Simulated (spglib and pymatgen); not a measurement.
## NaWO3 in Pm-3m

Space group Pm-3m (No. 221); a = 3.9696 Å, b = 3.9696 Å, c = 3.9696 Å, α = 90.00°, β = 90.00°, γ = 90.00°

```csv
atom,site,symmetry,x,y,z
Na,1b,m-3m,0.5000,0.5000,0.5000
W,1a,m-3m,0.0000,0.0000,0.0000
O,3d,4/mm.m,0.0000,0.0000,0.5000
```

In a 2×2×2 supercell of the conventional cell, repeated periodically, the Na atom at (0.5000, 0.5000, 0.5000) of the first cell is replaced by Sc; no atom relaxes.

**Question.** Give the symmetry of the changed crystal and its independent sites.

**Answer.** Cubic, point group m-3m (order 48, from 48), Pearson symbol cP40. (No energy is implied.) Sites in one of the equivalent settings:

Space group Pm-3m (No. 221); a = 7.9392 Å, b = 7.9392 Å, c = 7.9392 Å, α = 90.00°, β = 90.00°, γ = 90.00°

```csv
atom,site,symmetry,x,y,z
Sc,1a,m-3m,0.0000,0.0000,0.0000
Na,3d,4/mm.m,0.0000,0.0000,0.5000
Na,3c,4/mm.m,0.0000,0.5000,0.5000
Na,1b,m-3m,0.5000,0.5000,0.5000
W,8g,.3m,0.2500,0.2500,0.2500
O,12i,m.m2,0.0000,0.2500,0.2500
O,12j,m.m2,0.2500,0.2500,0.5000
```

Coordinates from mp-19328 of the Materials Project (computed, not measured). By spglib and pymatgen, symprec 0.01 Å.
